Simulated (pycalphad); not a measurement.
All values are pycalphad results on the COST 507 light-alloy database (1999) (1 atm), not direct measurements. These are 1990s assessments: newer ones move some temperatures and phases. Kinetics are ignored, which matters at the lower temperatures.

Cu-4.134Y (wt.%): equilibrium cooling sequence

| T (K) | phases above | phases below |
|---|---|---|
| 1313.3 | LIQUID | FCC_A1 + LIQUID |
| 1152.8 | FCC_A1 + LIQUID | CU6Y + FCC_A1 |

Changes were sought between steps of 25 K, so a narrower field can be missed.

Database names, with the compositions (at.%) that they take in these runs: CU6Y: Cu 85-87 Y 13-15. FCC_A1 is fcc.
